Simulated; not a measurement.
Dissociation curve of CH₅N, SMILES CN. The C1–H7 bond (C1 also carries H, H, N; H7 carries nothing else) is stretched with both fragments frozen at the PBE0/def2-TZVP optimised geometry.

Calculation: FIC MRCISD+Q on CASSCF(2,2)/cc-pVTZ, frozen core.

Question: Relative to R = 1.09 Å, what are the energies at R = 0.88, 0.97, 1.19, 2.37 Å?

Answer: 109.7 kJ/mol at 0.88 Å, 29.5 kJ/mol at 0.97 Å, 13.0 kJ/mol at 1.19 Å, 402.2 kJ/mol at 2.37 Å.
